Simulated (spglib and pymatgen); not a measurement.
Simulated powder pattern, Cu Kα, λ = 1.54184 Å (kinematic, ideal powder, no thermal factors, no anomalous dispersion; the 14 strongest lines at most, above 1 %, up to 2θ = 90°):

```json
[
 {"2θ (°)": "24.79", "I/Imax (%)": "21"},
 {"2θ (°)": "25.38", "I/Imax (%)": "37"},
 {"2θ (°)": "25.49", "I/Imax (%)": "32"},
 {"2θ (°)": "26.22", "I/Imax (%)": "100"},
 {"2θ (°)": "26.23", "I/Imax (%)": "35"},
 {"2θ (°)": "26.63", "I/Imax (%)": "49"},
 {"2θ (°)": "26.72", "I/Imax (%)": "91"},
 {"2θ (°)": "27.13", "I/Imax (%)": "50"},
 {"2θ (°)": "27.66", "I/Imax (%)": "32"},
 {"2θ (°)": "28.33", "I/Imax (%)": "31"},
 {"2θ (°)": "28.63", "I/Imax (%)": "17"},
 {"2θ (°)": "29.02", "I/Imax (%)": "19"},
 {"2θ (°)": "31.25", "I/Imax (%)": "19"},
 {"2θ (°)": "41.30", "I/Imax (%)": "20"}
]
```

### Question
To which candidate does the pattern belong?
(A) Cs(TeO3)2, Fd-3m, origin choice 1 (No. 227), a = b = c = 10.4277 Å, α = β = γ = 90.00°
(B) Na4Ge2Te5, P-1 (No. 2), a = 7.9466 Å, b = 9.6223 Å, c = 10.7067 Å, α = 68.66°, β = 70.81°, γ = 68.01°
(C) Cs3GeTe3, C2/c (No. 15), a = 17.2808 Å, b = 14.5382 Å, c = 10.3210 Å, α = γ = 90.00°, β = 96.63°
(D) K2GeTe4, P2₁/c (No. 14), a = 12.8013 Å, b = 8.6167 Å, c = 10.0530 Å, α = γ = 90.00°, β = 104.25°

### Answer
C, Cs3GeTe3, C2/c (No. 15), a = 17.2808 Å, b = 14.5382 Å, c = 10.3210 Å, α = γ = 90.00°, β = 96.63°

Other candidates: Na4Ge2Te5, DFT-relaxed, Materials Project mp-28107; Cs(TeO3)2, DFT-relaxed, Materials Project mp-1189034; K2GeTe4, DFT-relaxed, Materials Project mp-28126.

Coordinates from mp-1193606 of the Materials Project (computed, not measured). Analysis: spglib and pymatgen, 0.01 Å.
